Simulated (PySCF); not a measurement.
C2H3ClO2Si, SMILES Cl[SiH]1OC=CO1.

Geometry: PBE0-D3(BJ)/def2-SVP. The structure was generated by enumeration, and PubChem lists no compound with its InChIKey, so it may never have been made.

Two levels are set side by side: TDA-PBE/def2-SVPD (PySCF) and TDA-LC-ωPBE/def2-SVPD (PySCF). Vertical, same geometry. The lowest singlet is HOMO→LUMO 100 % with PBE and HOMO→LUMO 59 %, HOMO→LUMO+6 12 %, HOMO→LUMO+4 11 % with the other functional; states are paired by order. Differences are taken from unrounded values.

| quantity | TDA-LC-ωPBE | TDA-PBE | TDA-PBE minus TDA-LC-ωPBE |
|---|---|---|---|
| lowest singlet excitation (eV) | 6.64 | 4.70 | -1.94 |
| lowest triplet excitation (TDA) (eV) | 3.90 | 4.11 | 0.21 |
| first bright state (f over 0.05) (eV) | 7.18 | 6.70 | -0.48 |
| its oscillator strength | 0.21 | 0.07 | -0.13 |

Functionals without exact exchange tend to place singlet excitations lower, as here. Differences between two approximate levels are no errors against the true value.

Rough cost on one machine, each run with all the roots and properties that it gave: TDA-LC-ωPBE against TDA-PBE about 3 times.
